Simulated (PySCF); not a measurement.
Gas-phase reaction: Br₂ + H₂ → 2 HBr

Computed with PySCF and rigid-rotor harmonic-oscillator thermochemistry at 1 bar. The comparison is the NASA 1993 polynomial table, which mixes measured and estimated data. † marks an energy on the PBE0/def2-TZVP geometry and frequencies; other levels use their own. MP2 and CCSD(T) freeze the core. All species are closed-shell singlets. B3LYP is the form with VWN-RPA correlation. Br: all electrons, no relativistic terms. MP2 isn't extrapolated to the basis-set limit; its ΔH°(298 K) is -136.5 kJ in def2-SVP and -120.1 kJ in def2-TZVPP. CCSD(T) isn't extrapolated to the basis-set limit; its ΔH°(298 K) is -133.7 kJ in def2-SVP and -118.6 kJ in def2-TZVPP. The harmonic model lacks anharmonicity and excited electronic states, which grow with temperature; levels with a mode under 35 cm⁻¹ are left out.

```tsv
level	ΔH°(298 K), kJ	minus table	ΔG°(1600 K), kJ
table	-103.8	-	-129.2
B3LYP/def2-TZVP†	-99.9	3.9	-126.3
CCSD(T)/def2-TZVPP†	-118.6	-14.8	-144.9
M06-2X/def2-TZVP†	-95.5	8.3	-121.9
MP2/def2-TZVPP†	-120.1	-16.3	-146.4
PBE/def2-SVP	-107.4	-3.6	-131.9
PBE0/def2-QZVP†	-106.3	-2.5	-132.6
PBE0/def2-SVP†	-122.5	-18.7	-148.9
PBE0/def2-TZVP	-105.8	-2.0	-132.2
r2SCAN/def2-TZVP†	-103.8	0.0	-130.2
LDA/def2-TZVP†	-106.8	-3.0	-133.1
ωB97M-V/def2-TZVP†	-105.4	-1.6	-131.7
```
